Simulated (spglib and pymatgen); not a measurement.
Simulated powder pattern, Co Kα, λ = 1.79026 Å (kinematic, ideal powder, no thermal factors, no anomalous dispersion; the 14 strongest lines at most, above 1 %, up to 2θ = 90°):

```json
[
 {"2θ (°)": "19.81", "I/Imax (%)": "9.0"},
 {"2θ (°)": "31.27", "I/Imax (%)": "11"},
 {"2θ (°)": "37.30", "I/Imax (%)": "100"},
 {"2θ (°)": "37.42", "I/Imax (%)": "65"},
 {"2θ (°)": "44.81", "I/Imax (%)": "80"},
 {"2θ (°)": "51.83", "I/Imax (%)": "32"},
 {"2θ (°)": "56.12", "I/Imax (%)": "20"},
 {"2θ (°)": "59.76", "I/Imax (%)": "34"},
 {"2θ (°)": "65.24", "I/Imax (%)": "26"},
 {"2θ (°)": "71.21", "I/Imax (%)": "15"},
 {"2θ (°)": "74.52", "I/Imax (%)": "17"},
 {"2θ (°)": "77.62", "I/Imax (%)": "24"},
 {"2θ (°)": "77.70", "I/Imax (%)": "8.0"},
 {"2θ (°)": "87.89", "I/Imax (%)": "15"}
]
```

Question: To which candidate does the pattern belong?
A) Cs2Sb2Pd, Cmcm (No. 63), a = 7.6938 Å, b = 15.2553 Å, c = 6.8399 Å, α = β = γ = 90.00°
B) Li3LaSb2, P-3m1 (No. 164), a = b = 4.6379 Å, c = 7.4738 Å, α = β = 90.00°, γ = 120.00°
C) La(SbPd)2, P4/nmm, origin choice 1 (No. 129), a = b = 4.6967 Å, c = 10.4074 Å, α = β = γ = 90.00°
D) Ba(SbPd)2, I4/mmm (No. 139), a = b = 4.7460 Å, c = 11.1558 Å, α = β = γ = 90.00°

Answer: C, La(SbPd)2, P4/nmm, origin choice 1 (No. 129), a = b = 4.6967 Å, c = 10.4074 Å, α = β = γ = 90.00°

Other candidates: Cs2Sb2Pd, DFT-relaxed, Materials Project mp-1078965; Ba(SbPd)2, DFT-relaxed, Materials Project mp-6963; Li3LaSb2, DFT-relaxed, Materials Project mp-8405.

Coordinates from mp-1079540 of the Materials Project (computed, not measured). (spglib and pymatgen; tolerance 0.01 Å.)
